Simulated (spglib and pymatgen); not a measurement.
A powder of MgGa is tetragonal.

Simulated powder pattern, Mo Kα, λ = 0.71073 Å (kinematic, ideal powder, no thermal factors, no anomalous dispersion; the 18 strongest lines at most, above 1 %, up to 2θ = 45°):

```json
[
 {"2θ (°)": "7.77", "I/Imax (%)": "13"},
 {"2θ (°)": "8.37", "I/Imax (%)": "9.0"},
 {"2θ (°)": "11.43", "I/Imax (%)": "79"},
 {"2θ (°)": "15.57", "I/Imax (%)": "18"},
 {"2θ (°)": "15.84", "I/Imax (%)": "25"},
 {"2θ (°)": "15.88", "I/Imax (%)": "12"},
 {"2θ (°)": "17.42", "I/Imax (%)": "67"},
 {"2θ (°)": "17.70", "I/Imax (%)": "18"},
 {"2θ (°)": "19.32", "I/Imax (%)": "100"},
 {"2θ (°)": "20.88", "I/Imax (%)": "54"},
 {"2θ (°)": "24.02", "I/Imax (%)": "11"},
 {"2θ (°)": "24.73", "I/Imax (%)": "12"},
 {"2θ (°)": "27.32", "I/Imax (%)": "17"},
 {"2θ (°)": "29.83", "I/Imax (%)": "21"},
 {"2θ (°)": "31.58", "I/Imax (%)": "27"},
 {"2θ (°)": "32.59", "I/Imax (%)": "21"},
 {"2θ (°)": "34.86", "I/Imax (%)": "15"},
 {"2θ (°)": "39.13", "I/Imax (%)": "9.9"}
]
```

Question: What lattice and cell parameters give these lines?

Answer: Centring I, a = b = 10.4942 Å, c = 5.4993 Å, α = β = γ = 90.00°. Lines: 7.77° (200), 8.37° (101), 11.43° (121)+(211), 15.57° (400), 15.84° (112), 15.88° (321)+(231), 17.42° (240)+(420), 17.70° (141)+(411), 19.32° (312)+(132), 20.88° (431)+(501), 24.02° (123)+(213), 24.73° (620)+(260), 27.32° (361)+(631), 29.83° (503)+(433), 31.58° (172)+(552), 32.59° (741)+(811), 34.86° (244)+(424), 39.13° (743)+(813). The structure behind the pattern has space group I4₁/a, origin choice 1 (No. 88); the lines alone need not fix it.

Coordinates from mp-574266 of the Materials Project (computed, not measured). Worked out with spglib and pymatgen to 0.01 Å.
